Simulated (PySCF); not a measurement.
Gas-phase reaction: 2 SiI2 → SiI4 + Si

Method: PySCF energies plus ideal-gas RRHO corrections (1 bar). † marks an energy on the PBE0/def2-TZVP geometry and frequencies; other levels use their own. Open shells (unrestricted): Si (multiplicity 3); the rest are closed-shell singlets. Spin-orbit splitting is ignored; it lowers the true energy and changes the entropy of Si. I: scalar-relativistic def2 core potential, no spin-orbit coupling.

ωB97M-V/def2-TZVP† gives ΔH°(298 K) = 160 kJ.

Q: What do PBE0/def2-SVP†, PBE0/def2-QZVP†, PBE/def2-SVP give?

A: PBE0/def2-SVP†: 158 kJ; PBE0/def2-QZVP†: 156 kJ; PBE/def2-SVP: 194 kJ. For scale, ΔH°(298 K) is 160 kJ at this level, 131 kJ at ωB97X-V/def2-TZVP†, and runs from 63 to 286 kJ over the 17 levels computed.
